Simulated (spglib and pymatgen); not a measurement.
```cif
data_Cl24K8Na4Y4
_chemical_formula_sum 'K8 Na4 Y4 Cl24'
_space_group_name_H-M_alt 'Fm-3m'
_space_group_IT_number 225
_space_group_name_Hall '-F 4 2 3'
_cell_length_a 10.73228
_cell_length_b 10.73228
_cell_length_c 10.73228
_cell_angle_alpha 90.000
_cell_angle_beta 90.000
_cell_angle_gamma 90.000
loop_
_atom_site_label
_atom_site_type_symbol
_atom_site_symmetry_multiplicity
_atom_site_Wyckoff_symbol
_atom_site_fract_x
_atom_site_fract_y
_atom_site_fract_z
_atom_site_occupancy
K1 K 8 c 0.25000 0.25000 0.25000 1
Na1 Na 4 b 0.50000 0.50000 0.50000 1
Y1 Y 4 a 0.00000 0.00000 0.00000 1
Cl1 Cl 24 e 0.00000 0.00000 0.24513 1
```

Decompose the zone-centre vibrations into irreducible representations and say which are IR or Raman active.

Point group m-3m, 10 atoms in the primitive cell, 30 modes. Γ = A1g + Eg + T1g + 2T2g + 5T1u + T2u. Acoustic: T1u. IR active: 4T1u. Raman active: A1g + Eg + 2T2g. Silent: T1g + T2u. (Labels as in phonopy's character tables, standard setting.)

Coordinates from mp-1110860 of the Materials Project (computed, not measured). By spglib and pymatgen, symprec 0.01 Å.
